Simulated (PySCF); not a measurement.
Excitations are Tamm–Dancoff values on a coarser integration grid. The basis has no diffuse functions, so Rydberg states are missing or too high.

Cartesian coordinates (Å):
```xyz
9

B     -1.7373     0.0884    -0.2597
C     -0.5282    -0.6229     0.3530
C      0.6853    -0.1465     0.1767
C      1.8669     0.3495    -0.0164
H     -1.5743     1.0795    -0.8991
H     -2.8362    -0.3448    -0.0993
H     -0.6303    -1.5304     0.9445
H      2.4661     0.0521    -0.8690
H      2.2881     1.0751     0.6694
```
Charge 0, spin multiplicity 1.

Task: What total energy, S1–T1 gap (TDA), brightest of the four lowest singlets (TDA), dipole moment and S1 excitation (TDA) does ωB97X-D3(BJ)/def2-TZVP // B3LYP-D3(BJ)/def2-TZVP in PySCF give?

Result: 
```
Item                                                Value
-------------------------------------------  ------------
total energy                                 -142.2240 Ha
S1–T1 gap (TDA)                                   0.64 eV
brightest of the four lowest singlets (TDA)       6.26 eV
dipole moment                                      1.36 D
S1 excitation (TDA)                               4.67 eV
```
